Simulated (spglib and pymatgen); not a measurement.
# RbCaZrF$_{7}$: a form to analyse

Space group Cmcm (No. 63); a = 6.992 Å, b = 11.366 Å, c = 8.662 Å, α = β = γ = 90.00°

```json
[
 {"atom": "Rb", "site": "4a", "symmetry": "2/m..", "x": "0.0000", "y": "0.0000", "z": "0.0000"},
 {"atom": "Ca", "site": "4c", "symmetry": "m2m", "x": "0.0000", "y": "0.3094", "z": "0.2500"},
 {"atom": "Zr", "site": "4c", "symmetry": "m2m", "x": "0.0000", "y": "0.6928", "z": "0.2500"},
 {"atom": "F", "site": "4c", "symmetry": "m2m", "x": "0.0000", "y": "0.5103", "z": "0.2500"},
 {"atom": "F", "site": "8f", "symmetry": "m..", "x": "0.0000", "y": "0.7000", "z": "0.0129"},
 {"atom": "F", "site": "8g", "symmetry": "..m", "x": "0.3248", "y": "0.3468", "z": "0.2500"},
 {"atom": "F", "site": "8g", "symmetry": "..m", "x": "0.2064", "y": "0.1425", "z": "0.2500"}
]
```

### Question
List the strongest reflections for Cu Kα1 radiation (λ = 1.54056 Å).

### Answer
Simulated powder pattern, Cu Kα1, λ = 1.54056 Å (kinematic, ideal powder, no thermal factors, no anomalous dispersion; the 30 strongest lines at most, above 1 %, up to 2θ = 90°):

| 2θ (°) | d (Å) | I/Imax (%) | hkl |
|---|---|---|---|
| 15.58 | 5.683 | 14 | (020) |
| 18.06 | 4.907 | 46 | (111) |
| 18.66 | 4.752 | 9.2 | (021) |
| 20.49 | 4.331 | 34 | (002) |
| 25.41 | 3.503 | 97 | (112) |
| 25.46 | 3.496 | 78 | (200) |
| 25.84 | 3.445 | 74 | (022) |
| 26.74 | 3.331 | 100 | (130) |
| 36.59 | 2.454 | 34 | (222) |
| 37.84 | 2.376 | 18 | (042) |
| 40.89 | 2.205 | 28 | (240) |
| 41.67 | 2.166 | 51 | (004) |
| 44.84 | 2.020 | 42 | (312) |
| 45.66 | 1.985 | 48 | (330) |
| 46.93 | 1.934 | 45 | (152) |
| 47.98 | 1.894 | 16 | (060) |
| 49.47 | 1.841 | 24 | (204) |
| 50.21 | 1.816 | 34 | (134) |
| 52.29 | 1.748 | 16 | (400) |
| 58.29 | 1.582 | 11 | (170) |
| 59.23 | 1.559 | 11 | (422) |
| 59.81 | 1.545 | 15 | (244) |
| 60.75 | 1.523 | 20 | (352) |
| 63.52 | 1.463 | 32 | (334) |
| 65.40 | 1.426 | 11 | (064) |
| 68.99 | 1.360 | 13 | (404) |
| 74.18 | 1.277 | 10 | (174) |
| 75.42 | 1.259 | 11 | (282) |
| 79.82 | 1.201 | 9.7 | (156) |
| 84.25 | 1.148 | 8.7 | (552) |

The structure is the DFT-relaxed one (GGA, GGA+U or r2SCAN) of Materials Project entry mp-1209261. (spglib and pymatgen; tolerance 0.01 Å.)
